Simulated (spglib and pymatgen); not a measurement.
The cell below is in an arbitrary setting: basis, origin, orientation and order of atoms are not standard.

```cif
data_BaNb2O11V2
_chemical_formula_sum 'Ba1 Nb2 O11 V2'
_space_group_name_H-M_alt 'P 1'
_space_group_IT_number 1
_cell_length_a 5.65701
_cell_length_b 19.54978
_cell_length_c 10.17590
_cell_angle_alpha 16.139
_cell_angle_beta 90.000
_cell_angle_gamma 81.681
loop_
_space_group_symop_operation_xyz
  'x, y, z'
loop_
_atom_site_label
_atom_site_type_symbol
_atom_site_fract_x
_atom_site_fract_y
_atom_site_fract_z
_atom_site_occupancy
Ba1 Ba 0.72565 0.19028 0.79091 1
Nb1 Nb 0.85677 0.92803 0.92203 1
Nb2 Nb 0.59453 0.45252 0.65979 1
O1 O 0.38375 0.87407 0.44901 1
O2 O 0.72565 0.19028 0.29091 1
O3 O 0.48040 0.19782 0.02862 1
O4 O 0.48794 0.18274 0.55320 1
O5 O 0.97090 0.18274 0.55320 1
O6 O 0.97090 0.69978 0.51912 1
O7 O 0.22565 0.69028 0.29091 1
O8 O 0.96336 0.19782 0.02862 1
O9 O 0.06755 0.50648 0.13281 1
O10 O 0.72565 0.69028 0.29091 1
O11 O 0.48040 0.68078 0.06270 1
V1 V 0.32564 0.99029 0.39090 1
V2 V 0.12566 0.39026 0.19092 1
```

Task: Find the space group, the conventional cell and the occupied Wyckoff positions.

Result: Trigonal, point group -3m, Pearson symbol hR16; the primitive cell holds 16 atoms. Sites, in one of the equivalent choices of origin:

Space group R-3m, hexagonal axes (No. 166); a = 5.6570 Å, b = 5.6570 Å, c = 28.9125 Å, α = 90.00°, β = 90.00°, γ = 120.00°

```json
[
 {"atom": "Ba", "site": "3a", "symmetry": "-3m", "x": "0.0000", "y": "0.0000", "z": "0.0000"},
 {"atom": "Nb", "site": "6c", "symmetry": "3m", "x": "0.0000", "y": "0.0000", "z": "0.1311"},
 {"atom": "V", "site": "6c", "symmetry": "3m", "x": "0.0000", "y": "0.0000", "z": "0.4000"},
 {"atom": "O", "site": "9d", "symmetry": ".2/m", "x": "0.5000", "y": "0.5000", "z": "0.5000"},
 {"atom": "O", "site": "18h", "symmetry": ".m", "x": "0.1610", "y": "0.3220", "z": "0.0843"},
 {"atom": "O", "site": "6c", "symmetry": "3m", "x": "0.0000", "y": "0.0000", "z": "0.3419"}
]
```

Coordinates from mp-1188841 of the Materials Project (computed, not measured). (spglib and pymatgen; tolerance 0.01 Å.)
